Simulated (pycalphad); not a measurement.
Computed with pycalphad from the COST 507 light-alloy database (1999), at 1 atm. These are 1990s assessments: newer ones move some temperatures and phases. Phase fractions are per mole of atoms. Kinetics are ignored, which matters at the lower temperatures.

Q: Give the equilibrium state of Mg-0.77Al-0.25Cu (at.%) at 477 °C.

A: 
```
T = 750.00 K, P = 101325 Pa, N = 1 mol of atoms
G = -31111 J/mol, H = 12346 J/mol, S = 57.94 J/(mol K)  (SER reference)
chemical potentials (J/mol): Mg -30869, Al -51167, Cu -64860
phase             fraction      x(Mg)      x(Al)      x(Cu)
HCP_A3              0.9942     0.9936     0.0063    0.00015
LAVES_C15           0.0058     0.3355     0.2557     0.4088
```

Q: Give the equilibrium state of Mg-0.77Al-0.25Cu (at.%) at 157 °C.

A: HCP_A3, fraction 0.988, with 0.27 Al, <0.01 Cu at.%; QPHASE, fraction 0.010, with 43.8 Al, 18.8 Cu at.%; LAVES_C36, fraction 0.002, with 35.9 Al, 30.8 Cu at.%.

Database names, with the compositions (at.%) that they take in these runs: LAVES_C15: Cu 39-42 Mg 33 Al 25-28; LAVES_C36: Al 32-36 Cu 31-35 Mg 33; QPHASE: Al 44 Mg 38 Cu 19. HCP_A3 is hcp.
